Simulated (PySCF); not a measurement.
Gas-phase reaction: Al2O + 2 OH ⇌ Al2O2 + H2O

Energies from PySCF, thermal terms from the rigid-rotor harmonic-oscillator model, ideal gas at 1 bar. Table values come from the NASA 1993 polynomials. After a fit of one offset per element over all species, the range-separated, M06-2X, PBE0/def2-QZVP and CCSD(T)/def2-TZVPP enthalpies, where run, lie to one side of the table for Al2O (-34 kJ/mol), Al2O2 (+36 kJ/mol): a fault of the table's entry, another state or a shared error of the levels is possible; this was not checked at source. S°(298 K) at PBE0/def2-TZVP differs from the NASA 1993 table for Al2O (+6 J/mol/K), Al2O2 (-11 J/mol/K); whether the harmonic model or the table's entry is off was not settled. † marks an energy on the PBE0/def2-TZVP geometry and frequencies. MP2 and CCSD(T) freeze the core. Open shells (unrestricted): OH (multiplicity 2, electronic degeneracy 4); the rest are closed-shell singlets. Spin-orbit splitting is ignored; it lowers the true energy and changes the entropy of OH. MP2 isn't extrapolated to the basis-set limit; its ΔH°(298 K) is -538.2 kJ in def2-SVP and -601.5 kJ in def2-TZVPP. CCSD(T) isn't extrapolated to the basis-set limit; its ΔH°(298 K) is -473.7 kJ in def2-SVP and -526.2 kJ in def2-TZVPP. The harmonic model lacks anharmonicity and excited electronic states, which grow with temperature; levels with a mode under 35 cm⁻¹ are left out. Strong static correlation: Al2O2. Soft modes under 120 cm⁻¹ make the harmonic entropy rough for Al2O. The table's entry may be an old estimate for Al2O, OH, Al2O2 (not checked at source). Warning, large T1 diagnostic: Al2O, Al2O2 (CCSD(T)/def2-SVP†).

log10 K (1 bar standard state):

```
T (K)  table  CCSD(T)/def2-SVP†  MP2/def2-SVP†  MP2/def2-TZVPP†  PBE/def2-TZVP†
-----  -----  -----------------  -------------  ---------------  --------------
500     51.6               40.6           47.4             54.0            49.9
600     41.7               32.3           38.0             43.5            40.1
1600    10.6                6.4            8.5             10.5             9.3
2000     6.9                3.3            4.9              6.6             5.6
2500     3.9                0.8            2.1              3.4             2.6
```
Ten kJ in ΔG° is worth 1.04 decades in K at 500 K and 0.21 at 2500 K.
